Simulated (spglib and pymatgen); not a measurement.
**YbIn4Pt structure problem**

This cell was written in a non-standard basis with a shifted origin.

```
CELL_PARAMETERS angstrom
     -3.06210     2.17421    -2.45784
      1.37854    -4.72723    -5.89917
     -4.40150    -6.29335     4.01454
ATOMIC_POSITIONS crystal
  In 0.79119 0.12716 0.07577
  In 0.35393 0.87716 0.20125
  In 0.17207 0.92481 0.83753
  In 0.91667 0.62716 0.32673
  In 0.35393 0.37716 0.20125
  In 0.53579 0.82951 0.56497
  In 0.53579 0.42481 0.56497
  In 0.17207 0.32951 0.83753
  Pt 0.08132 0.62716 0.65603
  Pt 0.62654 0.12716 0.74647
  Yb 0.98570 0.12716 0.46479
  Yb 0.72216 0.62716 0.93771
```

Find the space group, the conventional cell and the occupied Wyckoff positions.

Orthorhombic, point group mmm, Pearson symbol oS24; the primitive cell holds 12 atoms. Sites, in one of the equivalent choices of origin:

Space group Cmcm (No. 63); a = 4.4883 Å, b = 16.7403 Å, c = 7.6842 Å, α = 90.00°, β = 90.00°, γ = 90.00°

| atom | site | symmetry | x | y | z |
|---|---|---|---|---|---|
| Yb | 4c | m2m | 0.0000 | 0.1318 | 0.2500 |
| In | 4b | 2/m.. | 0.0000 | 0.5000 | 0.0000 |
| In | 4c | m2m | 0.0000 | 0.0627 | 0.7500 |
| In | 8f | m.. | 0.0000 | 0.3181 | 0.0477 |
| Pt | 4c | m2m | 0.0000 | 0.2274 | 0.7500 |

Structure: Materials Project mp-21897, relaxed with DFT. By spglib and pymatgen, symprec 0.01 Å.
